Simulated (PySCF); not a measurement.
Gas-phase reaction: 3 BH₂Cl + 2 BH ⇌ BCl₃ + 4 BH₂

Method: PySCF energies plus ideal-gas RRHO corrections (1 bar). † marks an energy on the PBE0/def2-TZVP geometry and frequencies; other levels use their own. 6-31G* has spherical d functions here. Open shells (unrestricted): BH₂ (multiplicity 2); the rest are closed-shell singlets. B3LYP is the form with VWN-RPA correlation. BH₂Cl: computed as isolated molecules; such fragments, hydroxides, amides, oligomers or adducts are transient or little studied in the gas.

PBE0/def2-TZVP gives ΔH°(298 K) = 157 kJ.

Q: What do B3LYP/6-31G*, PBE0/def2-QZVP†, M06-2X/def2-TZVP† give?

A: B3LYP/6-31G*: 200 kJ; PBE0/def2-QZVP†: 157 kJ; M06-2X/def2-TZVP†: 203 kJ. For scale, ΔH°(298 K) is 157 kJ at this level, 242 kJ at ωB97M-V/def2-TZVP†, and runs from 78 to 298 kJ over the 20 levels computed († marks an energy on the PBE0/def2-TZVP geometry).
